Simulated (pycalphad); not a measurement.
All values are pycalphad results on the COST 507 light-alloy database (1999) (1 atm), not direct measurements. The database dates from 1999; later assessments differ in places, in temperatures and in the compounds included. Phase fractions are per mole of atoms.

Question: Give the equilibrium state of Al-23.52Zr (at.%) at 1250 K.

Answer: AL3ZR, fraction 0.939, with 25.0 Zr at.%; LIQUID, fraction 0.061, with 0.56 Zr at.%.

Question: Give the equilibrium state of Al-23.52Zr (at.%) at 650 K.

Answer: 
```
T = 650.00 K, P = 101325 Pa, N = 1 mol of atoms
G = -57891 J/mol, H = -28741 J/mol, S = 44.85 J/(mol K)  (SER reference)
chemical potentials (J/mol): Al -22376, Zr -173375
phase             fraction      x(Al)      x(Zr)
AL3ZR               0.9408     0.7500     0.2500
FCC_A1              0.0592     1.0000   3.65e-05
```

Database names, with the compositions (at.%) that they take in these runs: AL3ZR: Al 75 Zr 25. FCC_A1 is fcc.
